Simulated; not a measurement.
A run for the program: R-PBE/def2-TZVPPD on PH3 (SMILES P) with ghost functions, monomers drawn apart or pushed together. Files ending in .json are basis or fitting sets from the Basis Set Exchange.

Input for the program:
```yaml
crystal:
  periodic: [false, false, false]
  atoms:
    - {symbol: P, position_ang: [-0.42108893, 0.09915335, 0.32329410]}
    - {symbol: H, position_ang: [-1.76833020, 0.27508622, -0.07530665]}
    - {symbol: H, position_ang: [0.04392685, 1.26213549, -0.33703987]}
    - {symbol: H, position_ang: [-0.10115454, -0.77226859, -0.74561368]}
basis:
  gaussian:
    orbitals: def2-TZVPPD.json
    ghost_atoms:
      - {symbol: C, position_ang: [-0.11545663, 0.35262331, 6.37284789]}
      - {symbol: O, position_ang: [0.54988223, -0.71904489, 5.72875321]}
      - {symbol: H, position_ang: [0.29964550, 1.32847624, 6.09272896]}
      - {symbol: H, position_ang: [0.02211165, 0.21952040, 7.44576021]}
      - {symbol: H, position_ang: [-1.19221676, 0.35942053, 6.16392239]}
      - {symbol: H, position_ang: [0.43140645, -0.61528002, 4.77470532]}
hamiltonian:
  xc: {name: PBE}
scf: {lower_state_search: off}
```

It printed:

```
Functional definition: PBE
[...]
these checks for a lower state are left out or cut short: stability, starts, cluster_reference, orbital_swaps, neighbouring_geometries, increment
integrals: 0.11 GiB planned
1039 factors; their error is unknown
mean field: 0.91 GiB planned
mean field evaluation 1: about -9332.1537 eV, gradient 1.6e1 eV
mean field evaluation 2: about -9332.4386 eV, gradient 1.5e1 eV
mean field evaluation 4: about -9333.0842 eV, gradient 6.2e-1 eV
mean field evaluation 8: about -9333.0664 eV, gradient 6.3e-3 eV
mean field -9333.06637976 eV, -342.9838632767 hartree, gradient 6.7e-6 eV, S^2 0.000000; 0 other end points of the search recorded, 0 dependent functions left out
reference -9333.06642032 eV, -342.9838647670 hartree; 9, 9 occupied and 235, 235 virtual orbitals, 1039 factors
Total energy: -9333.06642032 eV, -342.9838647670 hartree
Checks for a lower state left out: stability, starts, cluster_reference, orbital_swaps, neighbouring_geometries, increment
```

Self-consistency was reached.

Cost: about 1.2 core-seconds (a rough figure).
